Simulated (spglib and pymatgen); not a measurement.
**Y$_{5}$BiPd$_{2}$ structure problem**

Y5BiPd2: tetragonal, a = 7.8343 Å, b = 7.8343 Å, c = 13.7445 Å, α = 90.00°, β = 90.00°, γ = 90.00°.

### Question
Give the spacings of the planes (312) and (3 1 -2) and the angle between them.

### Answer
d(312) = 2.331 Å, d(3 1 -2) = 2.331 Å, angle between normals 39.6°; both lie in the zone [-1 3 0].

### Question
Give the spacings of the planes (-1 3 0) and (3 1 -1) and the angle between them.

### Answer
d(-1 3 0) = 2.477 Å, d(3 1 -1) = 2.438 Å, angle between normals 90.0°; both lie in the zone [-3 -1 -10].

### Question
Compute d for (023) and (-1 1 1) and their interplanar angle.

### Answer
d(023) = 2.977 Å, d(-1 1 1) = 5.138 Å, angle between normals 42.1°; both lie in the zone [-1 -3 2].

Coordinates from mp-1207753 of the Materials Project (computed, not measured). (spglib and pymatgen; tolerance 0.01 Å.)
